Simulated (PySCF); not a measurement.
PySCF input (HF/def2-TZVPD):

```python
from pyscf import gto, scf, dft

mol = gto.M(
    atom='''
    Si    0.00745665   -0.03441477    0.64281757
    Br   -1.20138404   -1.73226734   -0.16477126
    Br    2.10477052   -0.16420213   -0.11917239
    Br   -0.90636913    1.91023537    0.02681663
    ''',
    basis='def2-tzvpd',
    charge=0,
    spin=1,
    verbose=4,
)

mf = scf.UHF(mol).density_fit(auxbasis='def2-universal-jkfit')
mf.conv_tol = 1e-9
mf.max_cycle = 100
mf.max_memory = 1500
mf.kernel()
if not mf.converged:
    mf = mf.newton()
    mf.kernel(mf.make_rdm1())
for _ in range(2):
    mo, _, stable, _ = mf.stability(return_status=True)
    if stable:
        break
    mf.kernel(mf.make_rdm1(mo, mf.mo_occ))
mf.analyze()
```

End of the output:

```
Extra cycle  E= -8006.30701803659  delta_E= -1.42e-10  |g|= 5.41e-06  |ddm|= 1.36e-05
converged SCF energy = -8006.30701803659  <S^2> = 0.75875286  2S+1 = 2.0087338
uhf_internal: lowest eigs of H = [0.34598903 0.34976481 0.35114129]
<class 'pyscf.df.df_jk.DFUHF'> wavefunction is stable in the internal stability analysis
**** SCF Summaries ****
Total Energy =                       -8006.307018036587579
Nuclear Repulsion Energy =             879.441516153234943
One-electron Energy =               -12904.890042293616716
Two-electron Energy =                 4019.141508103793512
Two-electron Coulomb Energy =         4308.602729748408819
DFT Exchange-Correlation Energy =     -289.461221644615307
HOMO-LUMO gap [eV] =                     9.640581145154480
**** MO energy ****
                             alpha | beta                alpha | beta
MO #1   energy= -490.042106412214  | -490.041526721155  occ= 1 | 1
MO #2   energy= -490.042106411372  | -490.041526720309  occ= 1 | 1
MO #3   energy= -490.042105968374  | -490.041526275118  occ= 1 | 1
MO #4   energy= -68.9159426471573  | -68.9091254471253  occ= 1 | 1
MO #5   energy= -65.1842143387439  | -65.1838752777508  occ= 1 | 1
MO #6   energy= -65.1842143378675  | -65.1838752768734  occ= 1 | 1
MO #7   energy= -65.184213646095   | -65.1838744955672  occ= 1 | 1
MO #8   energy= -58.539587945205   | -58.5384928886601  occ= 1 | 1
MO #9   energy= -58.5395879443384  | -58.5384928877845  occ= 1 | 1
MO #10  energy= -58.539582944511   | -58.5384885592677  occ= 1 | 1
MO #11  energy= -58.538265276181   | -58.5379446761998  occ= 1 | 1
MO #12  energy= -58.5382638100416  | -58.537944675322   occ= 1 | 1
MO #13  energy= -58.5382638091641  | -58.5379404842112  occ= 1 | 1
MO #14  energy= -58.5381212411585  | -58.5376763675619  occ= 1 | 1
MO #15  energy= -58.5381212402824  | -58.5376755538373  occ= 1 | 1
MO #16  energy= -58.5381170943405  | -58.5376755529623  occ= 1 | 1
MO #17  energy= -9.85746216344625  | -9.85631255687021  occ= 1 | 1
MO #18  energy= -9.85746216253152  | -9.85631255595148  occ= 1 | 1
MO #19  energy= -9.85745683560277  | -9.85630525955933  occ= 1 | 1
MO #20  energy= -7.46898554473892  | -7.46624354090068  occ= 1 | 1
MO #21  energy= -7.46898554383349  | -7.46624353997013  occ= 1 | 1
MO #22  energy= -7.46898369001248  | -7.46624050590598  occ= 1 | 1
MO #23  energy= -7.46350948605321  | -7.46266954272708  occ= 1 | 1
MO #24  energy= -7.46350948512643  | -7.46266804038737  occ= 1 | 1
MO #25  energy= -7.46350871187059  | -7.46266803946223  occ= 1 | 1
MO #26  energy= -7.46298869803688  | -7.46227516313364  occ= 1 | 1
MO #27  energy= -7.4629879100015   | -7.46227516221564  occ= 1 | 1
MO #28  energy= -7.46298790907866  | -7.46227376614516  occ= 1 | 1
MO #29  energy= -6.25540257410164  | -6.24461903237102  occ= 1 | 1
MO #30  energy= -4.36445776263535  | -4.3530387626763   occ= 1 | 1
MO #31  energy= -4.35717040347504  | -4.35303876264569  occ= 1 | 1
MO #32  energy= -4.35717040343518  | -4.3447524347512   occ= 1 | 1
MO #33  energy= -3.20998247751131  | -3.20894548747224  occ= 1 | 1
MO #34  energy= -3.20998247660409  | -3.20894548655683  occ= 1 | 1
MO #35  energy= -3.20998112049242  | -3.20892662270546  occ= 1 | 1
MO #36  energy= -3.20780023240849  | -3.20670976055066  occ= 1 | 1
MO #37  energy= -3.20780023150076  | -3.20670975963956  occ= 1 | 1
MO #38  energy= -3.20779069877381  | -3.20669296463153  occ= 1 | 1
MO #39  energy= -3.20738542114462  | -3.20658066896293  occ= 1 | 1
MO #40  energy= -3.20737599984662  | -3.20656001287585  occ= 1 | 1
MO #41  energy= -3.20737599894103  | -3.20656001196292  occ= 1 | 1
MO #42  energy= -3.20168501899939  | -3.20134086950519  occ= 1 | 1
MO #43  energy= -3.20167675246862  | -3.20133760581346  occ= 1 | 1
MO #44  energy= -3.20167675190815  | -3.20133760488638  occ= 1 | 1
MO #45  energy= -3.20167587598116  | -3.20133172468068  occ= 1 | 1
MO #46  energy= -3.20167587542087  | -3.20133172375353  occ= 1 | 1
MO #47  energy= -3.20166797003669  | -3.20132822799998  occ= 1 | 1
MO #48  energy= -1.06688960595487  | -1.05500231158997  occ= 1 | 1
MO #49  energy= -1.02885769503351  | -1.01835695513056  occ= 1 | 1
MO #50  energy= -1.02885769361698  | -1.01835695365595  occ= 1 | 1
MO #51  energy= -0.694138154468526 | -0.651888943361085 occ= 1 | 1
MO #52  energy= -0.535640712277489 | -0.521563609566784 occ= 1 | 1
MO #53  energy= -0.535640711328499 | -0.521563608799352 occ= 1 | 1
MO #54  energy= -0.505442159774935 | -0.475746732886853 occ= 1 | 1
MO #55  energy= -0.462647951108242 | -0.452820758528358 occ= 1 | 1
MO #56  energy= -0.4626479510124   | -0.452820758434859 occ= 1 | 1
MO #57  energy= -0.438119878788732 | -0.434688866902194 occ= 1 | 1
MO #58  energy= -0.43811987815057  | -0.434688866197196 occ= 1 | 1
MO #59  energy= -0.425375826970715 | -0.423395198242375 occ= 1 | 1
MO #60  energy= -0.362113017185033 | -0.00782819177890381 occ= 1 | 0
MO #61  energy= 0.0421525496101836 | 0.0478687175585033 occ= 0 | 0
MO #62  energy= 0.0504957942219403 | 0.0517661340221054 occ= 0 | 0
MO #63  energy= 0.0504957943625758 | 0.0517661341866398 occ= 0 | 0
MO #64  energy= 0.0640935425310811 | 0.0682840863804    occ= 0 | 0
MO #65  energy= 0.0757686759825231 | 0.0791097057232281 occ= 0 | 0
MO #66  energy= 0.0788850681934878 | 0.0796999899393434 occ= 0 | 0
MO #67  energy= 0.0788850685082321 | 0.0796999901788013 occ= 0 | 0
MO #68  energy= 0.0853647320400869 | 0.0858042932583771 occ= 0 | 0
MO #69  energy= 0.0853647322184952 | 0.0858042934817708 occ= 0 | 0
MO #70  energy= 0.100246344867933  | 0.109980519577016  occ= 0 | 0
MO #71  energy= 0.100246345525466  | 0.121557086902259  occ= 0 | 0
MO #72  energy= 0.109899632409924  | 0.121557087517302  occ= 0 | 0
MO #73  energy= 0.122147564263084  | 0.125568757985177  occ= 0 | 0
MO #74  energy= 0.1669379063571    | 0.16893244803723   occ= 0 | 0
MO #75  energy= 0.182796180059453  | 0.185126653236468  occ= 0 | 0
MO #76  energy= 0.182796180101533  | 0.185126653259083  occ= 0 | 0
MO #77  energy= 0.205035005451233  | 0.205795586581271  occ= 0 | 0
MO #78  energy= 0.205035006054649  | 0.205795587184493  occ= 0 | 0
MO #79  energy= 0.208431011673267  | 0.216251425210053  occ= 0 | 0
MO #80  energy= 0.222281177449162  | 0.232148579706462  occ= 0 | 0
MO #81  energy= 0.22228117751508   | 0.23214857982772   occ= 0 | 0
MO #82  energy= 0.236112085571941  | 0.237734742155957  occ= 0 | 0
MO #83  energy= 0.236112086015287  | 0.237734742610885  occ= 0 | 0
MO #84  energy= 0.241736911270546  | 0.248812004943002  occ= 0 | 0
MO #85  energy= 0.257671735779934  | 0.269027262039108  occ= 0 | 0
MO #86  energy= 0.262325839704714  | 0.269027262188524  occ= 0 | 0
MO #87  energy= 0.262325839735109  | 0.274982985529414  occ= 0 | 0
MO #88  energy= 0.273997009489282  | 0.27528849025175   occ= 0 | 0
MO #89  energy= 0.285445290097878  | 0.288076837364982  occ= 0 | 0
MO #90  energy= 0.285445290156347  | 0.288076837398682  occ= 0 | 0
MO #91  energy= 0.291893748209545  | 0.292969053909988  occ= 0 | 0
MO #92  energy= 0.291893748349151  | 0.292969054027747  occ= 0 | 0
MO #93  energy= 0.294507819647694  | 0.300514081545287  occ= 0 | 0
MO #94  energy= 0.31576162849943   | 0.31631864777537   occ= 0 | 0
MO #95  energy= 0.320988097810149  | 0.32602213731313   occ= 0 | 0
MO #96  energy= 0.320988097830931  | 0.326022137399228  occ= 0 | 0
MO #97  energy= 0.394019649696668  | 0.406721667245355  occ= 0 | 0
MO #98  energy= 0.4317138132319    | 0.440125432840628  occ= 0 | 0
MO #99  energy= 0.434174299297586  | 0.440125432889744  occ= 0 | 0
MO #100 energy= 0.434174299397829  | 0.447975463979445  occ= 0 | 0
MO #101 energy= 0.447925895885494  | 0.453491448675646  occ= 0 | 0
MO #102 energy= 0.44792589629532   | 0.453491449003719  occ= 0 | 0
MO #103 energy= 0.517917389830663  | 0.531965899653589  occ= 0 | 0
MO #104 energy= 0.525858053138602  | 0.531965900154054  occ= 0 | 0
[...]
```

It need not be the lowest isomer of its formula.
